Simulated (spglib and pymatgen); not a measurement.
Space group R-3m, hexagonal axes (No. 166); a = b = 4.3326 Å, c = 21.6166 Å, α = β = 90.00°, γ = 120.00°

```csv
atom,site,symmetry,x,y,z
Eu,6c,3m,0.0000,0.0000,0.2378
P,3b,-3m,0.0000,0.0000,0.5000
Br,3a,-3m,0.0000,0.0000,0.0000
```

In the conventional cell, repeated periodically, the Br atom at (0.0000, 0.0000, 0.0000) of the first cell is removed; no atom relaxes.

Problem. Give the symmetry of the changed crystal and its independent sites.

Solution. Trigonal, point group -3m (order 12, from 12), Pearson symbol hP11. Geometry alone; nothing is said of energy. Sites in one of the equivalent settings:

Space group P-3m1 (No. 164); a = 4.3326 Å, b = 4.3326 Å, c = 21.6166 Å, α = 90.00°, β = 90.00°, γ = 120.00°

```csv
atom,site,symmetry,x,y,z
Eu,2d,3m.,0.6667,0.3333,0.0955
Eu,2c,3m.,0.0000,0.0000,0.2378
P,2d,3m.,0.3333,0.6667,0.1667
Br,2d,3m.,0.6667,0.3333,0.3333
Eu,2d,3m.,0.3333,0.6667,0.4288
P,1b,-3m.,0.0000,0.0000,0.5000
```

The structure is the DFT-relaxed one (GGA, GGA+U or r2SCAN) of Materials Project entry mp-613052. Analysis: spglib and pymatgen, 0.01 Å.
